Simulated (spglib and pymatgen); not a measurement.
Pb$_{2}$O$_{3}$ structure problem

This cell was written in a non-standard basis with a shifted origin.

```yaml
crystal:
  lattice:
    - [-1.74496, 8.85714, 4.40863]
    - [-1.57286, -2.00039, 2.18975]
    - [4.03697, -7.83183, 0.89203]
  atoms:
    - { symbol: O, position: [0.83619, 0.05101, 0.87560] }
    - { symbol: O, position: [0.73468, 0.32001, 0.05936] }
    - { symbol: O, position: [0.23894, 0.12531, 0.49308] }
    - { symbol: O, position: [0.13743, 0.39431, 0.67684] }
    - { symbol: O, position: [0.23894, 0.55477, 0.06362] }
    - { symbol: O, position: [0.73468, 0.89055, 0.48882] }
    - { symbol: Pb, position: [0.98681, 0.22266, 0.77622] }
    - { symbol: Pb, position: [0.98681, 0.72266, 0.27622] }
    - { symbol: Pb, position: [0.53304, 0.71859, 0.57245] }
    - { symbol: Pb, position: [0.44058, 0.72673, 0.97999] }
```

Problem. What is the symmetry of this crystal? Give space group, standard cell and sites.

Solution. Monoclinic, point group 2/m, Pearson symbol mP10; the primitive cell holds 10 atoms. Sites, in one of the equivalent choices of origin:

Space group P2₁/m (No. 11); a = 3.3571 Å, b = 8.1951 Å, c = 5.8112 Å, α = γ = 90.00°, β = 105.82°

```csv
atom,site,symmetry,x,y,z
Pb,2a,-1,0.0000,0.0000,0.0000
Pb,2e,m,0.2922,0.2500,0.5462
O,2e,m,0.0723,0.7500,0.1506
O,4f,1,0.6195,0.0353,0.2521
```

Structure: Materials Project mp-1179959, relaxed with DFT. Worked out with spglib and pymatgen to 0.01 Å.
